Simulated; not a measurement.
Worked example: self-consistent single point of Co (P6_3/mmc, 4 atoms in the cell) in the unnamed code.

Method: LDA (PW92), default PAW files made with PBE (plane waves; the unnamed code).

```
CELL_PARAMETERS angstrom
      2.47056     0.00000     0.00000
     -1.23528     2.13957     0.00000
      0.00000     0.00000     8.08823
ATOMIC_POSITIONS crystal
  Co 0.00000 0.00000 0.00000
  Co 0.00000 0.00000 0.50000
  Co 0.33333 0.66667 0.25000
  Co 0.66667 0.33333 0.75000
```
Moments meant for the start (each program seeds them in its own way; μB, in the order of the atoms Co Co Co Co): 3.0 3.0 3.0 3.0.

Reference input (self-consistent single point, DFT, LDA (PW92), plane waves, default PAW files made with PBE): basis.ecutwfc = 30.9 Ry; kpoints.mp_grid.grid = 13 13 4; hamiltonian.xc = lda; hamiltonian.pseudopotentials = {kind: paw} (the program's default PAW files); magnetization.spin_polarized = true; scf.occupations.method = gaussian; scf.occupations.width = 0.0037 Ry. This run's input differs from it in these lines:

Input for the unnamed code:
```diff
@@ -14,3 +14,3 @@
 kpoints:
-  mp_grid: { grid: [13, 13, 4] }
+  mp_grid: { grid: [14, 14, 4] }
 hamiltonian:
@@ -21,3 +21,3 @@
 scf:
-  occupations: { method: gaussian, width: 0.0037 Ry }
+  occupations: { method: gaussian, width: 0.0073 Ry }
 output:
```

The program printed (abridged):

```
SCF iter   1: F=—  HF=-20250.826345 eV  |F-HF|=—  |Δ(HF+E_count)|=         —  Δρ=2.11e-1 (↑2.11e-1 ↓7.15e-2)  dr2=6.43e0  dr2_m=7.14e0  M=7.006 μB ∫|m|=7.222 μB  β_m=0.30  ethr=3.10e-3  ⟨swp⟩=6.5  Hψ=23832  notcnv=0  defer=43
Mixer restart at iter 1: flushing history
all-band conjugate gradients solve this SCF's bands
preconditioner: auto → Kerker (q_TF=auto, 2.948 Å⁻¹)
   [... lines left out ...]
SCF iter  13: F=—  HF=-20250.905931 eV  |F-HF|=—  |Δ(HF+E_count)|=   9.42e-9  Δρ=3.95e-6 (↑7.40e-7 ↓3.95e-6)  dr2=6.26e-9  dr2_m=1.71e-9  M=6.242 μB ∫|m|=6.661 μB  β_m=0.95  ethr=4.53e-12  ⟨swp⟩=2.2  Hψ=11059  notcnv=0  defer=837
SCF iter  14: F=-20250.905931 eV  HF=-20250.905931 eV  |F-HF|=4.67e-8  |Δ(HF+E_count)|=   3.27e-9  Δρ=8.67e-6 (↑2.49e-6 ↓8.67e-6)  dr2=5.13e-8  dr2_m=3.81e-9  M=6.242 μB ∫|m|=6.661 μB  ethr=4.53e-12  ⟨swp⟩=6.0  Hψ=24306  notcnv=0
SCF 1 converged in 14 iterations: F = -20250.905931 eV  dr2 = 5.13e-8
Magnetization: 6.2424 μB (37.1212 up, 30.8788 down)
Absolute magnetization: 6.6622 μB (∫|ρ↑−ρ↓|, with the PAW one-centre terms)
Spin contamination: 0.0711 ħ² per cell (⟨S²⟩ above its minimum at these occupations)
Per-site moments (μB) at R_I (Å): [(1.5995944570067362, 1.0191060663091747), (1.599594457006736, 1.0191060663091747), (1.6186677834647027, 1.0191060663091747), (1.6186677834647027, 1.0191060663091747)]
Free energy (F): -20250.905931 eV
Internal energy: -20250.889958 eV  (E = F + TS)
E sigma→0 (E₀):  -20250.897944 eV
Entropy (-TS):   -0.015973 eV (-3.993 meV/atom)
Fermi energy:    18.631253 eV
--- Forces (eV/Å), atoms counted from 1 ---
  atom   1  Co     0.00000000     0.00000000     0.00000000
   [... zero for the other atoms too ...]
--- Stress (GPa, compression-positive) ---
      -14.055535       0.000000       0.000000
       -0.000000     -14.055535       0.000000
        0.000000       0.000000     -17.471818
  P = ⅓ Tr σ = -15.1943 GPa (-151.943 kbar)
  The stress holds the Pulay correction. Without it, at fixed plane waves, as pw.x and ABINIT print it: P = -15.4905 GPa
```

The run converged in 14 iterations. Against the reference run the free energy hardly moves (within 1 meV/atom), the pressure goes from -14.51 to -15.19 GPa and the size of the net moment goes from 1.60 to 1.56 μB/atom.

The starting cell comes from a database of computed structures (which also holds hypothetical and non-ambient phases and stackings), without a prior relaxation at this level. The magnetic order is the one reached from the typed start; others were not searched systematically. With a pressure of about -15 GPa the cell is away from its equilibrium volume at this level. The unnamed code's pressure includes its estimate of the finite-basis (Pulay) stress.
